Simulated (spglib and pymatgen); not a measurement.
An unreduced description of a crystal follows.

```cif
data_H10Ba2Ga2
_chemical_formula_sum 'Ba2 Ga2 H10'
_space_group_name_H-M_alt 'P 1'
_space_group_IT_number 1
_cell_length_a 10.01008
_cell_length_b 11.01051
_cell_length_c 6.79263
_cell_angle_alpha 51.908
_cell_angle_beta 68.328
_cell_angle_gamma 24.613
loop_
_space_group_symop_operation_xyz
  'x, y, z'
loop_
_atom_site_label
_atom_site_type_symbol
_atom_site_fract_x
_atom_site_fract_y
_atom_site_fract_z
_atom_site_occupancy
Ba1 Ba 0.46066 0.20316 0.03542 1
Ba2 Ba 0.46066 0.52872 0.20986 1
Ga1 Ga 0.54999 0.63463 0.51462 1
Ga2 Ga 0.54999 0.91859 0.73066 1
H1 H 0.95635 0.88629 0.85660 1
H2 H 0.18918 0.90168 0.35269 1
H3 H 0.18918 0.37316 0.38121 1
H4 H 0.95635 0.85421 0.38868 1
H5 H 0.43562 0.86337 0.90025 1
H6 H 0.70056 0.86178 0.89259 1
H7 H 0.70056 0.39030 0.86407 1
H8 H 0.43562 0.91859 0.34503 1
H9 H 0.89520 0.27152 0.53252 1
H10 H 0.89520 0.59128 0.71276 1
```

### Question
What is the symmetry of this crystal? Give space group, standard cell and sites.

### Answer
Orthorhombic, point group mm2, Pearson symbol oP14; the primitive cell holds 14 atoms. Sites, in one of the equivalent choices of origin:

Space group Pmn2₁ (No. 31); a = 5.011 Å, b = 8.666 Å, c = 4.586 Å, α = 90.00°, β = 90.00°, γ = 90.00°

```csv
atom,site,symmetry,x,y,z
Ba,2a,m..,0.0000,0.3372,0.7592
Ga,2a,m..,0.5000,0.1420,0.1699
H,2a,m..,0.0000,0.8401,0.3247
H,4b,1,0.2443,0.2357,0.2750
H,2a,m..,0.0000,0.0276,0.7842
H,2a,m..,0.0000,0.5160,0.2635
```

The structure is the DFT-relaxed one (GGA, GGA+U or r2SCAN) of Materials Project entry mp-1540000. Analysis: spglib and pymatgen, 0.01 Å.
